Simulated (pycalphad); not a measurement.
## Effect of Ti content in Fe-Ti

Computed with pycalphad from the COST 507 light-alloy database (1999), at 1 atm. The database dates from 1999; later assessments differ in places, in temperatures and in the compounds included. Amounts are mole fractions of atoms. Kinetics are ignored, which matters at the lower temperatures.

| alloy | liquidus (K) | first solid | solidus (K) | phases at 510 K |
|---|---|---|---|---|
| Fe-43Ti (at.%) | 1669 | LAVES_C14 | 1593 | FETI 0.57, LAVES_C14 0.43 |
| Fe-64.5Ti (at.%) | 1478 | FETI | 1349 | FETI 0.71, hcp 0.29 |
| Fe-86Ti (at.%) | 1661 | bcc | 1483 | hcp 0.72, FETI 0.28 |

Database names, with the compositions (at.%) that they take in these runs: LAVES_C14: Fe 63-66 Ti 34-37; FETI: Fe 50 Ti 50.
